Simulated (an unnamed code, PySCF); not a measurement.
dichlorodifluoromethane cation (CCl2F2), SMILES FC(F)(Cl)Cl (connectivity only; charge and spin as stated), charge +1, multiplicity 2. Atoms are numbered in the order given.

```xyz
5

F      0.0000    -1.0731    -1.2342
C      0.0000     0.0000    -0.5297
F      0.0000     1.0731    -1.2342
Cl    -1.3163     0.0000     0.7429
Cl     1.3162     0.0000     0.7430
```
Charge +1, spin multiplicity 2.

Geometry: B3LYP-D3(BJ)/def2-SVP. The multiplicity is an assumed one; other spin states were not compared.

Two levels are set side by side: PBE-D3(BJ)/def2-SVP (unnamed code) and B3LYP-D3(BJ)/def2-SVP (PySCF). Each level has its own optimised geometry; the coordinates shown are those of the second. Frequencies come from the Hessian of PySCF at each geometry. Differences are taken from unrounded values.

```csv
quantity,B3LYP-D3(BJ)
mean bond length (Å),1.557
bond F1–C2 (Å),1.284
bond C2–F3 (Å),1.284
bond C2–Cl4 (Å),1.831
bond C2–Cl5 (Å),1.831
highest harmonic wavenumber (cm⁻¹),1404
mean harmonic wavenumber (cm⁻¹),628
zero-point energy (kcal/mol),8.08
```

**Question.** What does PBE-D3(BJ) give, and how far is it from B3LYP-D3(BJ)? (Estimate from the structure and the level; the computed values follow.)

**Answer.** 
```csv
quantity,PBE-D3(BJ),PBE-D3(BJ) minus B3LYP-D3(BJ)
mean bond length (Å),1.567,0.010
bond F1–C2 (Å),1.291,0.007
bond C2–F3 (Å),1.291,0.007
bond C2–Cl4 (Å),1.844,0.013
bond C2–Cl5 (Å),1.844,0.013
highest harmonic wavenumber (cm⁻¹),1373,-30
mean harmonic wavenumber (cm⁻¹),611,-16
zero-point energy (kcal/mol),7.86,-0.21
```

GGA bonds tend to be longer and softer than those of functionals with exact exchange. Differences between two approximate levels are no errors against the true value.
